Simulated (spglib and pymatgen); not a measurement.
Space group P4₂nm (No. 102); a = b = 4.6247 Å, c = 8.3473 Å, α = β = γ = 90.00°

```tsv
atom	site	symmetry	x	y	z
Li	2a	2.mm	0.0000	0.0000	0.0159
Fe	2a	2.mm	0.0000	0.0000	0.6625
F	4c	..m	0.2684	0.2684	0.6624
F	4c	..m	0.3165	0.3165	0.3161
F	4c	..m	0.3080	0.3080	0.0157
```

The cell is strained by -3 % along [110]; perpendicular directions and fractional coordinates are kept.

Question: Give the symmetry of the changed crystal and its independent sites.

Answer: Orthorhombic, point group mm2 (order 4, from 8), Pearson symbol oS32. (No energy is implied.) Sites in one of the equivalent settings:

Space group Cmm2 (No. 35); a = 6.344 Å, b = 6.540 Å, c = 8.347 Å, α = β = γ = 90.00°

```csv
atom,site,symmetry,x,y,z
Li,2b,mm2,0.0000,0.5000,0.4841
Li,2a,mm2,0.0000,0.0000,0.9841
Fe,2b,mm2,0.0000,0.5000,0.8375
Fe,2a,mm2,0.0000,0.0000,0.3375
F,4e,m..,0.0000,0.2316,0.8376
F,4d,.m.,0.2684,0.0000,0.3376
F,4e,m..,0.0000,0.1835,0.1839
F,4d,.m.,0.3165,0.0000,0.6839
F,4e,m..,0.0000,0.1920,0.4843
F,4d,.m.,0.3080,0.0000,0.9843
```

Coordinates from mp-1222351 of the Materials Project (computed, not measured). (spglib and pymatgen; tolerance 0.01 Å.)
